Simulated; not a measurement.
# W2NO2 monolayer: phonons and vibrational spectra

Task: relax W2NO2 monolayer, then find its harmonic phonons.

Method: DFT LDA, scalar-relativistic, plane waves, PAW.

**1. The structure**

The cell holds 5 atoms: 1 N, 2 W and 2 O. Its edges and angles: a = 2.900 Å, b = 2.900 Å, c = 20.000 Å, α = 90.0°, β = 90.0°, γ = 120.0°. Vacuum lies along c.

**2. Coarse relaxation**

A rough relaxation comes first, because large forces or stress need no tight tolerances yet.

The program solves this slab on a cell height of its own, 32.6 Å, in place of the one typed.

File input.yaml:

```yaml
crystal:
  lattice:
    - [2.9, 0.0, 0.0]
    - [-1.45, 2.51147, 0.0]
    - [0.0, 0.0, 20.0]
  atoms:
    - { symbol: "N", position: [0.0, 0.0, 0.5] }
    - { symbol: W, position: [0.333333, 0.666667, 0.56] }
    - { symbol: W, position: [0.666667, 0.333333, 0.44] }
    - { symbol: O, position: [0.666667, 0.333333, 0.61] }
    - { symbol: O, position: [0.333333, 0.666667, 0.39] }
  periodic: [true, true, false]
kpoints:
  mp_grid: { grid: [9, 9, 1] }
hamiltonian:
  xc: lda
scf:
  occupations: { method: gaussian, width: 0.1 }
output:
  forces: true
  stress: true
  eigenvalues: true
relax:
  adjacent_minimum: "off"
  f_tol: 0.05
  max_steps: 80
  cell: { stress_2d_tol: 0.02 }
```

The run is started by

```bash
> dft run input.yaml --threads 8 --pin off --max-ram 14336MiB --backend cpu --events-out ev --progress --plain --runs-dir out
```

Numbers of over 12 decimals in the logs are rounded to 6 here.

What it wrote:

```text
[...]
cell:  # Å, volume = 278.0812 Å³
    - [3.138425, 0.0, 0]
    - [-1.569212, 2.717956, 0]
    - [0, 0, 32.6]
  atoms:
    - { symbol: N, position: [0, 0, 0.306748] }
    - { symbol: W, position: [0.333333, 0.666667, 0.338177] }
    - { symbol: W, position: [0.666667, 0.333333, 0.275320] }
    - { symbol: O, position: [0.666667, 0.333333, 0.369301] }
    - { symbol: O, position: [0.333333, 0.666667, 0.244195] }
[key lines of the parts left out:]
SCF converged after 7 iterations
Free energy (F): -21744.201369 eV
Fermi energy:    -5.718001 eV
P = ½ c Tr σ = 0.0181 N/m
```

Elapsed: 47 s, on 8 threads of Intel Xeon Platinum 8488C (Sapphire Rapids), shared host; peak memory 0.83 GiB; 1.9 min of CPU time.

This run has no spin polarisation although its electron count is odd.

Step by step:

```
step  energy less that of the first step (eV)  largest force component (eV/Å)  volume (Å³)
   1                                   0.0000                          3.7184       237.43
   2                                  -0.7441                          0.6999       250.96
   3                                  -0.7589                          0.1638       250.19
   4                                  -0.7600                          0.0698       250.71
   5                                  -1.0894                          1.6272       266.64
   6                                   0.3039                          9.0251       287.95
   7                                  -1.2491                          0.7520       278.52
   8                                  -1.2902                          0.1647       276.69
   9                                  -1.2928                          0.1750       275.93
  10                                  -1.2940                          0.0012       275.66
 11*                                  -1.3937                          0.0045       275.66
  12                                  -1.3957                          0.0010       277.85
  13                                  -1.3955                          0.0001       278.08
 14*                                  -1.3981                          0.0001       278.08
```

Relaxation steps marked * repeat the geometry before them on a plane-wave basis chosen anew for their cell, so energy and pressure can jump there. Relaxation step 6 was tried and not accepted.

Forces are held to the 12 operations that the run works with; a distortion that breaks them can't arise in this run.

```
cell as run  before  after  change
      a (Å)   2.900  3.138  +8.2 %
      b (Å)   2.900  3.138  +8.2 %
```

The atoms that moved most (Å, along periodic axes as changes of fractional coordinates times the final cell, across vacuum about the mean position):

```
atom     dx     dy      dz  length
  W3  0.000  0.000   0.175   0.175
  W2  0.000  0.000  -0.175   0.175
  O4  0.000  0.000  -0.161   0.161
  O5  0.000  0.000   0.161   0.161
```

Final coordinates:

```cif
data_structure
_symmetry_space_group_name_H-M 'P 1'
_symmetry_Int_Tables_number 1
_cell_length_a 3.1384
_cell_length_b 3.1384
_cell_length_c 32.6000
_cell_angle_alpha 90.000
_cell_angle_beta 90.000
_cell_angle_gamma 120.000
_cell_volume 278.08
loop_
_atom_site_label
_atom_site_type_symbol
_atom_site_fract_x
_atom_site_fract_y
_atom_site_fract_z
_atom_site_occupancy
N1 N 0.00000 0.00000 0.30675 1
W2 W 0.33333 0.66667 0.33818 1
W3 W 0.66667 0.33333 0.27532 1
O4 O 0.66667 0.33333 0.36930 1
O5 O 0.33333 0.66667 0.24420 1
```

This step gave:

```yaml
gap_on_the_k_mesh: 0 eV
area_per_atom: 1.706 Å²
```

The relaxation ends with a largest force component of 1.1e-4 eV/Å.

**3. Relaxation**

The cell and atoms are relaxed, since residual forces and stress would shift the frequencies.

File input.yaml:

```yaml
crystal:
  lattice:
    - [3.1384247018, 0.0, 0.0]
    - [-1.5692123509, 2.7179555196, 0.0]
    - [0.0, 0.0, 32.6]
  atoms:
    - { symbol: "N", position: [0.0, 0.0, 0.3067484663] }
    - { symbol: W, position: [0.3333333333, 0.6666666667, 0.3381771017] }
    - { symbol: W, position: [0.6666666667, 0.3333333333, 0.2753198308] }
    - { symbol: O, position: [0.6666666667, 0.3333333333, 0.3693014469] }
    - { symbol: O, position: [0.3333333333, 0.6666666667, 0.2441954856] }
  periodic: [true, true, false]
kpoints:
  mp_grid: { grid: [15, 15, 1] }
hamiltonian:
  xc: lda
scf:
  occupations: { method: gaussian, width: 0.1 }
output:
  forces: true
  stress: true
  eigenvalues: true
  write_density: true
  write_potential: true
  elf: true
  volumetric_format: npy
relax:
  adjacent_minimum: "off"
  f_tol: 0.005
  max_steps: 80
  cell: { stress_2d_tol: 0.02 }
```

What it wrote:

```text
[...]
Crystal: 5 atoms, lattice volume = 278.081 Å³
Basis set: ecut = 420 eV, 5401 PW (Γ)
Bands: 28, of which v1, the nominal top of the filled ones, is band 23 counted from 1 (22 counted from 0)
Symmetry: 12 space group operations
[...]
k-points: 27 of 225
[...]
SCF iter   1: F=—  HF=-21744.216248 eV  |F-HF|=—  |Δ(HF+E_count)|=         —  Δρ=6.84e-3  dr2=1.96e-1  ethr=1.77e-3  ⟨swp⟩=14.1  Hψ=6209  notcnv=0
[...]
SCF iter   8: F=-21744.194570 eV  HF=-21744.194570 eV  |F-HF|=5.82e-10  |Δ(HF+E_count)|=   9.57e-9  Δρ=1.31e-6  dr2=4.88e-9  ethr=2.22e-10  ⟨swp⟩=30.1  Hψ=10574  notcnv=0
SCF 1 converged in 8 iterations: F = -21744.194570 eV  dr2 = 4.88e-9
[...]
relax step   1: F+E_penalty+E_count = -21744.19457012 eV  Δ(F+E_penalty+E_count) = +0.000e0 eV  max|allowed force component| = 2.895e-2 eV/Å  Δτ_max = 0.0000 Å  P = -0.111 N/m  Ω = 278.081 Å³  fix = [c, alpha, beta]  reactions: c -0.000 N/m  (8 SCF iters, dr2 threshold 1.00e-7 eV, accepted)
Crystal: 5 atoms, lattice volume = 277.495 Å³
[...]
SCF iter   5: F=-21744.195158 eV  HF=-21744.195158 eV  |F-HF|=5.62e-9  |Δ(HF+E_count)|=   5.11e-8  Δρ=3.07e-6  dr2=1.60e-8  ethr=1.16e-10  ⟨swp⟩=22.0  Hψ=11010  notcnv=0
SCF 2 converged in 5 iterations: F = -21744.195158 eV  dr2 = 1.60e-8
relax step   2: F+E_penalty+E_count = -21744.19515774 eV  Δ(F+E_penalty+E_count) = -5.876e-4 eV  max|allowed force component| = 5.015e-2 eV/Å  Δτ_max = 0.0072 Å  P = +0.038 N/m  Ω = 277.495 Å³  energy of the carried Pulay correction = +6.116e-4 eV  fix = [c, alpha, beta]  (5 SCF iters, dr2 threshold 5.24e-8 eV, rejected (line search))
Crystal: 5 atoms, lattice volume = 277.772 Å³
[...]
SCF iter   8: F=-21744.195044 eV  HF=-21744.195044 eV  |F-HF|=1.82e-11  |Δ(HF+E_count)|=  1.09e-11  Δρ=1.59e-8  dr2=3.03e-13  ethr=1.00e-12  ⟨swp⟩=15.6  Hψ=6507  notcnv=0
SCF 3 converged in 8 iterations: F = -21744.195044 eV  dr2 = 3.03e-13
relax step   3: F+E_penalty+E_count = -21744.19504392 eV  Δ(F+E_penalty+E_count) = -4.738e-4 eV  max|allowed force component| = 5.352e-3 eV/Å  Δτ_max = 0.0035 Å  P = -0.010 N/m  Ω = 277.772 Å³  energy of the carried Pulay correction = +3.225e-4 eV  fix = [c, alpha, beta]  reactions: c -0.000 N/m  (8 SCF iters, accepted)
[...]
relax step   4: F+E_penalty+E_count = -21744.19506836 eV  Δ(F+E_penalty+E_count) = -2.444e-5 eV  max|allowed force component| = 1.028e-3 eV/Å  Δτ_max = 0.0002 Å  P = +0.003 N/m  Ω = 277.750 Å³  energy of the carried Pulay correction = +3.459e-4 eV  fix = [c, alpha, beta]  reactions: c +0.000 N/m  (4 SCF iters, dr2 threshold 1.79e-9 eV, accepted)
[...]
SCF iter   1: F=—  HF=-21744.194918 eV  |F-HF|=—  |Δ(HF+E_count)|=         —  Δρ=6.02e-6  dr2=2.25e-8  ethr=1.78e-7  ⟨swp⟩=8.1  Hψ=10700  notcnv=0
eigensolver tolerance schedule: the retry pair's looser diagonalisation over-reported the residual by 3564.51 of it (diagonalisation noise at 0.26 of the residual, at the tolerance the schedule requests for it); recorded, not acted on — ethr = c·dr2/N_el stays at c = 1.0e-1
SCF iter   2: F=—  HF=-21744.194727 eV  |F-HF|=—  |Δ(HF+E_count)|=   1.91e-4  Δρ=5.43e-6  dr2=6.51e-8  ethr=5.00e-11  ⟨swp⟩=7.2  Hψ=3467  notcnv=0
[...]
SCF iter   6: F=-21744.194727 eV  HF=-21744.194727 eV  |F-HF|=3.27e-11  |Δ(HF+E_count)|=  2.91e-11  Δρ=1.57e-8  dr2=1.76e-12  ethr=1.00e-12  ⟨swp⟩=19.2  Hψ=6713  notcnv=0
SCF 5 converged in 6 iterations: F = -21744.194727 eV  dr2 = 1.76e-12
relax step   5: F+E_penalty+E_count = -21744.19472709 eV  Δ(F+E_penalty+E_count) = +3.413e-4 eV  max|allowed force component| = 1.008e-3 eV/Å  Δτ_max = 0.0000 Å  P = -0.005 N/m  Ω = 277.750 Å³  fix = [c, alpha, beta]  reactions: c -0.000 N/m  stress off target by 4.86e-3 N/m on what of the cell is left free  SCF on the basis re-selected at this cell (its energy is not comparable with the rows above)  (6 SCF iters)
basis re-selected at this cell: Δ(F+E_penalty+E_count) = +3.413e-4 eV, ΔP = -0.008 N/m vs the last step (what re-selecting the basis moved, of the pressure what is left beyond the Pulay correction that the steps carried, after the strain that the cell walked since its last selection, with what the two solves' SCF thresholds leave and, on support functions, any second-order correction that the steps lacked; it is no m [...]
WARN: The output density's exchange-correlation potential varies sharply where the density is thin. Do not read a vacuum level from v_tot or v_xc, or from such a field of the output density. On a cell that repeats whose density bears no net charge and no dipole along the vacuum's axis use v_es (v_loc + v_h of the components); under efield.dipole_correction with no amplitude use v_es + v_field, which holds any externa [...]
SCF converged after 6 iterations
Free energy (F): -21744.194727 eV
[...]
Internal energy: -21744.187135 eV  (E = F + TS)
E sigma→0 (E₀):  -21744.190931 eV
Entropy (-TS):   -0.007592 eV (-1.518 meV/atom)
Fermi energy:    -5.757003 eV
[...]
--- Forces (eV/Å), atoms counted from 1 ---
  atom   1  N     -0.00000000     0.00000000     0.00000000
  atom   2  W     -0.00000000    -0.00000000    -0.00100766
  atom   3  W     -0.00000000     0.00000000     0.00100766
  atom   4  O     -0.00000000    -0.00000000     0.00056283
  atom   5  O     -0.00000000     0.00000000    -0.00056283
  max |Σ_I F_I| component: 3.24e-17 eV/Å
--- 2D stress c σ (N/m, compression-positive) ---
       -0.004855       0.000000      -0.000000
       -0.000000      -0.004855      -0.000000
       -0.000000      -0.000000      -0.000000
  P = ½ c Tr σ = -0.0049 N/m
--- Band table (eV; the first three rows and the last of 27) ---
  k-point 0: bands = [... 19 lower, -9.5350, -8.6278, -8.6278, -6.4348, -4.6133, -4.6133, -4.3261, -2.8037, ... 1 higher]
  k-point 1: bands = [... 19 lower, -9.4145, -8.3176, -8.2702, -6.4963, -4.5655, -4.5049, -4.2853, -2.9645, ... 1 higher]
  k-point 2: bands = [... 19 lower, -9.2871, -8.0589, -7.7094, -6.4750, -4.3917, -4.3124, -4.1463, -3.1591, ... 1 higher]
  k-point 26: bands = [... 19 lower, -10.6049, -6.7942, -6.7942, -6.6351, -3.7792, -3.7792, -3.1352, -1.3047, ... 1 higher]
--- Relaxed structure (4 steps of the walk, 3 accepted, 1 SCFs on fresh bases) ---
[...]
cell:  # Å, volume = 277.7495 Å³
    - [3.136552, 0, 0]
    - [-1.568276, 2.716334, 0]
    - [0, 0, 32.6]
  atoms:
    - { symbol: N, position: [0, 0, 0.30674846626] }
    - { symbol: W, position: [0.333333, 0.666667, 0.338215] }
    - { symbol: W, position: [0.666667, 0.333333, 0.275282] }
    - { symbol: O, position: [0.666667, 0.333333, 0.369415] }
    - { symbol: O, position: [0.333333, 0.666667, 0.244082] }
```

The job ended after 32 s (8 threads; peak memory 0.92 GiB).

Little changed from the start: no atom moved by 0.005 Å and no cell edge by 0.1 %.

This step gave:

```yaml
area_per_atom: 1.704 Å²
```

Valence density in the ac plane at fractional y = 0.333, with atoms of W and O within 0.2 Å of it. It is the smooth field of the valence electrons, not physical close to the nuclei.

Ten steps, logarithmic in the rise over the least value, from '0' (0.0 e/Å³) to '9' (4.2 e/Å³), each cell a mean:
```
0000000000000000
0000000000000000
0000000000000000
0000000000000000
0000000000000000
0000000000000000
0000000000000000
0000000000000000
0000000000000000
0000000000000000
0000000000000000
0000000000000000
0000000000000000
0000000000000000
2111123467888653
5566555678998765
5566655567777655
5444456799999986
3334333223333222
0000000000000000
0000000000000000
0000000000000000
0000000000000000
0000000000000000
```
Columns run along a (3.1 Å), rows up along c (32.6 Å). Atoms in or near the plane, at fractional coordinates: W at (0.67, 0.28), O at (0.67, 0.37).

ELF in the ac plane at fractional y = 0.333, with atoms of W and O within 0.2 Å of it. It is the smooth field of the valence electrons, not physical close to the nuclei.

Values, 24 rows by 16 columns, each cell a mean:
```
0.00 0.00 0.00 0.00 0.00 0.00 0.00 0.00 0.00 0.00 0.00 0.00 0.00 0.00 0.00 0.00
0.00 0.00 0.00 0.00 0.00 0.00 0.00 0.00 0.00 0.00 0.00 0.00 0.00 0.00 0.00 0.00
0.00 0.00 0.00 0.00 0.00 0.00 0.00 0.00 0.00 0.00 0.00 0.00 0.00 0.00 0.00 0.00
0.00 0.00 0.00 0.00 0.00 0.00 0.00 0.00 0.00 0.00 0.00 0.00 0.00 0.00 0.00 0.00
0.00 0.00 0.00 0.00 0.00 0.00 0.00 0.00 0.00 0.00 0.00 0.00 0.00 0.00 0.00 0.00
0.00 0.00 0.00 0.00 0.00 0.00 0.00 0.00 0.00 0.00 0.00 0.00 0.00 0.00 0.00 0.00
0.00 0.00 0.00 0.00 0.00 0.00 0.00 0.00 0.00 0.00 0.00 0.00 0.00 0.00 0.00 0.00
0.00 0.00 0.00 0.00 0.00 0.00 0.00 0.00 0.00 0.00 0.00 0.00 0.00 0.00 0.00 0.00
0.00 0.00 0.00 0.00 0.00 0.00 0.00 0.00 0.00 0.00 0.00 0.00 0.00 0.00 0.00 0.00
0.00 0.00 0.00 0.00 0.00 0.00 0.00 0.00 0.00 0.00 0.00 0.00 0.00 0.00 0.00 0.00
0.00 0.00 0.00 0.00 0.00 0.00 0.00 0.00 0.00 0.00 0.00 0.00 0.00 0.00 0.00 0.00
0.00 0.00 0.00 0.00 0.00 0.00 0.00 0.00 0.00 0.00 0.00 0.00 0.00 0.00 0.00 0.00
0.00 0.00 0.00 0.00 0.00 0.00 0.00 0.00 0.00 0.00 0.00 0.00 0.00 0.00 0.00 0.00
0.01 0.00 0.00 0.00 0.00 0.01 0.02 0.04 0.06 0.08 0.09 0.09 0.08 0.07 0.04 0.02
0.25 0.09 0.04 0.03 0.06 0.18 0.39 0.57 0.67 0.71 0.71 0.70 0.71 0.69 0.61 0.46
0.22 0.20 0.25 0.26 0.23 0.22 0.30 0.45 0.54 0.55 0.49 0.48 0.54 0.56 0.49 0.34
0.30 0.35 0.38 0.38 0.35 0.30 0.26 0.26 0.30 0.34 0.37 0.37 0.35 0.31 0.28 0.27
0.19 0.24 0.29 0.30 0.26 0.21 0.25 0.44 0.60 0.57 0.44 0.42 0.54 0.62 0.51 0.29
0.29 0.39 0.45 0.46 0.42 0.33 0.22 0.13 0.09 0.10 0.12 0.12 0.10 0.09 0.10 0.17
0.02 0.03 0.03 0.03 0.03 0.02 0.01 0.01 0.00 0.00 0.00 0.00 0.00 0.00 0.00 0.01
0.00 0.00 0.00 0.00 0.00 0.00 0.00 0.00 0.00 0.00 0.00 0.00 0.00 0.00 0.00 0.00
0.00 0.00 0.00 0.00 0.00 0.00 0.00 0.00 0.00 0.00 0.00 0.00 0.00 0.00 0.00 0.00
0.00 0.00 0.00 0.00 0.00 0.00 0.00 0.00 0.00 0.00 0.00 0.00 0.00 0.00 0.00 0.00
0.00 0.00 0.00 0.00 0.00 0.00 0.00 0.00 0.00 0.00 0.00 0.00 0.00 0.00 0.00 0.00
```
Columns run along a (3.1 Å), rows up along c (32.6 Å). Atoms in or near the plane, at fractional coordinates: W at (0.67, 0.28), O at (0.67, 0.37).

Electrostatic potential energy in the ac plane at fractional y = 0.333, with atoms of W and O within 0.2 Å of it. With pseudopotentials it is smooth inside the atoms' cores, unlike the true potential.

Ten even steps from '_' (-37 eV) to '@' (0 eV), each cell a mean:
```
@@@@@@@@@@@@@@@@@@@@@@@@@@@@@@@@
@@@@@@@@@@@@@@@@@@@@@@@@@@@@@@@@
@@@@@@@@@@@@@@@@@@@@@@@@@@@@@@@@
@@@@@@@@@@@@@@@@@@@@@@@@@@@@@@@@
@@@@@@@@@@@@@@@@@@@@@@@@@@@@@@@@
@@@@@@@@@@@@@@@@@@@@@@@@@@@@@@@@
@@@@@@@@@@@@@@@@@@@@@@@@@@@@@@@@
@@@@@@@@@@@@@@@@@@@@@@@@@@@@@@@@
@@@@@@@@@@@@@@@@@@@@@@@@@@@@@@@@
@@@@@@@@@@@@@@@@@@@@@@@@@@@@@@@@
@@@@@@@@@@@@@@@@@@@@@@@@@@@@@@@@
@@@@@@@@@@@@@@@@@@@@@@@@@@@@@@@@
@@@@@@@@@@@@@@@@@@@@@@@@@@@@@@@@
@@@@@@@@@@@@@@@@@@@@@@@@@@@@@@@@
@@@@@@@@@@@@@@@@##**++++++**%%@@
**++======++****==--------==**##
**************++++========++++**
++####%%##**==..______________::
@@@@@@@@@@@@@@%%%%%%%%%%%%%%%%@@
@@@@@@@@@@@@@@@@@@@@@@@@@@@@@@@@
@@@@@@@@@@@@@@@@@@@@@@@@@@@@@@@@
@@@@@@@@@@@@@@@@@@@@@@@@@@@@@@@@
@@@@@@@@@@@@@@@@@@@@@@@@@@@@@@@@
@@@@@@@@@@@@@@@@@@@@@@@@@@@@@@@@
```
Columns run along a (3.1 Å; values clipped at the 3rd and 97th percentile), rows up along c (32.6 Å). Atoms in or near the plane, at fractional coordinates: W at (0.67, 0.28), O at (0.67, 0.37).

**4. Relaxing to small forces for the phonons**

Phonons need a cell at rest on their own settings, so the relaxation is repeated with tight tolerances on forces and stress on the k mesh and occupations of the first response run.

File input.yaml:

```yaml
crystal:
  lattice:
    - [3.1365523451, 0.0, 0.0]
    - [-1.5682761726, 2.7163340112, 0.0]
    - [0.0, 0.0, 32.6]
  atoms:
    - { symbol: "N", position: [0.0, 0.0, 0.3067484663] }
    - { symbol: W, position: [0.3333333333, 0.6666666667, 0.3382146652] }
    - { symbol: W, position: [0.6666666667, 0.3333333333, 0.2752822673] }
    - { symbol: O, position: [0.6666666667, 0.3333333333, 0.3694151977] }
    - { symbol: O, position: [0.3333333333, 0.6666666667, 0.2440817348] }
  periodic: [true, true, false]
kpoints:
  mp_grid: { grid: [18, 18, 1] }
hamiltonian:
  xc: lda
scf:
  occupations: { method: methfessel_paxton, width: 0.15 }
output:
  forces: true
  stress: true
  eigenvalues: true
relax:
  adjacent_minimum: "off"
  f_tol: 0.001
  max_steps: 60
  cell: { stress_2d_tol: 0.002 }
```

What it wrote:

```text
[...]
Crystal: 5 atoms, lattice volume = 277.750 Å³
Basis set: ecut = 420 eV, 5401 PW (Γ)
Bands: 28, of which v1, the nominal top of the filled ones, is band 23 counted from 1 (22 counted from 0)
Symmetry: 12 space group operations
[...]
k-points: 37 of 324
[...]
cell:  # Å, volume = 277.6671 Å³
    - [3.136087, 2.886319851776035e-11, 0]
    - [-1.568044, 2.715931, 0]
    - [0, 0, 32.6]
  atoms:
    - { symbol: N, position: [0, 0, 0.30674846626] }
    - { symbol: W, position: [0.333333, 0.666667, 0.338218] }
    - { symbol: W, position: [0.666667, 0.333333, 0.275279] }
    - { symbol: O, position: [0.666667, 0.333333, 0.369441] }
    - { symbol: O, position: [0.333333, 0.666667, 0.244056] }
[key lines of the parts left out:]
SCF converged after 7 iterations
Free energy (F): -21744.185891 eV
Fermi energy:    -5.745804 eV
P = ½ c Tr σ = -0.0013 N/m
```

Run time: 33 s. Hardware: 8 threads; peak memory 0.98 GiB.

Little changed from the start: no atom moved by 0.005 Å and no cell edge by 0.1 %.

This step gave:

```
area per atom : 1.703 Å²
```

The largest force component left is 0.039 meV/Å, within the tolerances set.

(Part 1 of 3 ends here.)

[Logs are printed without paths, hosts, clocks, repeated set-up lines and the standing remarks that a program may print on its own settings, such as how far it seeks lower states.]

[Hosts, paths, dates, database ids (printed as entryN), source tags and the programs' standing remarks are cut or masked in the printed files.]
